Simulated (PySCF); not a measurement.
Gas-phase reaction: 3 N2O ⇌ 3 N2 + O3

Computed with PySCF (xtb for GFN2) and rigid-rotor harmonic-oscillator thermochemistry at 1 bar. Table values come from the NASA 1993 polynomials. After a fit of one offset per element over all species, the range-separated, M06-2X, PBE0/def2-QZVP and CCSD(T)/def2-TZVPP enthalpies, where run, lie to one side of the table for O3 (+19 kJ/mol): a fault of the table's entry, another state or a shared error of the levels is possible; this was not checked at source. † marks an energy on the PBE0/def2-TZVP geometry and frequencies; other levels use their own. CCSD(T) freezes the core. 6-31G* has spherical d functions here. All species are closed-shell singlets. CCSD(T) isn't extrapolated to the basis-set limit; its ΔH°(298 K) is -92.2 kJ in def2-SVP and -106.1 kJ in def2-TZVPP. The harmonic model lacks anharmonicity and excited electronic states, which grow with temperature; levels with a mode under 35 cm⁻¹ are left out. Strong static correlation: O3. Warning, large T1 diagnostic: O3 (CCSD(T)/def2-SVP†).

log10 K (1 bar standard state):

```
T (K)  table  CCSD(T)/def2-SVP†  GFN2-xTB  HF/6-31G*
-----  -----  -----------------  --------  ---------
600     17.0               16.2     -62.1       21.0
1600    11.3               11.0     -18.5       12.8
1800    10.9               10.6     -15.6       12.3
2000    10.5               10.3     -13.3       11.8
2500     9.9                9.7      -9.2       10.9
```
Ten kJ in ΔG° is worth 0.87 decades in K at 600 K and 0.21 at 2500 K.
